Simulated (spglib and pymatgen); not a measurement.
BaGaH5 in Pmn2₁

Space group Pmn2₁ (No. 31); a = 5.011 Å, b = 8.666 Å, c = 4.586 Å, α = β = γ = 90.00°

```tsv
atom	site	symmetry	x	y	z
Ba	2a	m..	0.0000	0.3372	0.7592
Ga	2a	m..	0.5000	0.1420	0.1699
H	2a	m..	0.0000	0.8401	0.3247
H	4b	1	0.2443	0.2357	0.2750
H	2a	m..	0.0000	0.0276	0.7842
H	2a	m..	0.0000	0.5160	0.2635
```

The cell is strained by +2 % along [110]; perpendicular directions and fractional coordinates are kept.

Task: Which space group has the crystal after this change?

Result: Monoclinic, point group 2 (order 2, from 4), Pearson symbol mP14. Geometry alone; nothing is said of energy. Sites in one of the equivalent settings:

Space group P2₁ (No. 4); a = 5.036 Å, b = 4.586 Å, c = 8.796 Å, α = 90.00°, β = 90.98°, γ = 90.00°

```tsv
atom	site	symmetry	x	y	z
Ba	2a	1	0.2500	0.2592	0.6628
Ga	2a	1	0.2500	0.1699	0.1420
H	2a	1	0.2500	0.8247	0.1599
H	2a	1	0.9943	0.2750	0.2357
H	2a	1	0.5057	0.2750	0.2357
H	2a	1	0.2500	0.2842	0.9724
H	2a	1	0.2500	0.7635	0.4840
```

Structure: Materials Project mp-1540000, relaxed with DFT. By spglib and pymatgen, symprec 0.01 Å.
